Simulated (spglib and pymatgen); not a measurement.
```yaml
crystal:
  lattice:
    - [6.97478, 0.00000, 0.00000]
    - [0.00000, 6.97478, 0.00000]
    - [0.00000, 0.00000, 3.77223]
  atoms:
    - { symbol: Sm, position: [0.00000, 0.00000, 0.00000] }
    - { symbol: Sm, position: [0.50000, 0.50000, 0.50000] }
    - { symbol: Co, position: [0.14207, 0.38376, 0.89280] }
    - { symbol: Co, position: [0.11624, 0.64207, 0.39280] }
    - { symbol: Co, position: [0.85793, 0.61624, 0.89280] }
    - { symbol: Co, position: [0.88376, 0.35793, 0.39280] }
    - { symbol: Co, position: [0.35793, 0.11624, 0.60720] }
    - { symbol: Co, position: [0.38376, 0.85793, 0.10720] }
    - { symbol: Co, position: [0.64207, 0.88376, 0.60720] }
    - { symbol: Co, position: [0.61624, 0.14207, 0.10720] }
    - { symbol: B, position: [0.66137, 0.79718, 0.10391] }
    - { symbol: B, position: [0.70282, 0.16137, 0.60391] }
    - { symbol: B, position: [0.33863, 0.20282, 0.10391] }
    - { symbol: B, position: [0.29718, 0.83863, 0.60391] }
    - { symbol: B, position: [0.83863, 0.70282, 0.39609] }
    - { symbol: B, position: [0.79718, 0.33863, 0.89609] }
    - { symbol: B, position: [0.16137, 0.29718, 0.39609] }
    - { symbol: B, position: [0.20282, 0.66137, 0.89609] }
```

**Question.** Give it as an XYZ file.

**Answer.** 
```xyz
18
Lattice="6.9748 0.0000 0.0000 0.0000 6.9748 0.0000 0.0000 0.0000 3.7722" Properties=species:S:1:pos:R:3 pbc="T T T"
Sm     0.0000     0.0000     0.0000
Sm     3.4874     3.4874     1.8861
Co     0.9909     2.6766     3.3678
Co     0.8107     4.4783     1.4817
Co     5.9839     4.2981     3.3678
Co     6.1640     2.4965     1.4817
Co     2.4965     0.8107     2.2905
Co     2.6766     5.9839     0.4044
Co     4.4783     6.1640     2.2905
Co     4.2981     0.9909     0.4044
B      4.6129     5.5602     0.3920
B      4.9020     1.1255     2.2781
B      2.3619     1.4146     0.3920
B      2.0728     5.8493     2.2781
B      5.8493     4.9020     1.4941
B      5.5602     2.3619     3.3803
B      1.1255     2.0728     1.4941
B      1.4146     4.6129     3.3803
```

Structure: Materials Project mp-1105839, relaxed with DFT. Worked out with spglib and pymatgen to 0.01 Å.
